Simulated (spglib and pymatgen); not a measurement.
# Y3Al in Pm-3m

Space group Pm-3m (No. 221); a = b = c = 4.7930 Å, α = β = γ = 90.00°

```tsv
atom	site	symmetry	x	y	z
Y	3c	4/mm.m	0.0000	0.5000	0.5000
Al	1a	m-3m	0.0000	0.0000	0.0000
```

Question: Describe the stacking of atomic layers parallel to (111) and the surface mesh of an ideal cut.

Answer: Surface mesh 6.778 Å × 6.778 Å, angle 120.0°, area 39.79 Å². The stacking repeats (up to a lateral shift) every 2.767 Å. Layers (atoms within 0.1 Å grouped), per mesh:

```tsv
layer	height (Å)	atoms	gap to next (Å)
1	0.00	Al Y3	2.77
```

Structure: Materials Project mp-30338, relaxed with DFT. Worked out with spglib and pymatgen to 0.01 Å.
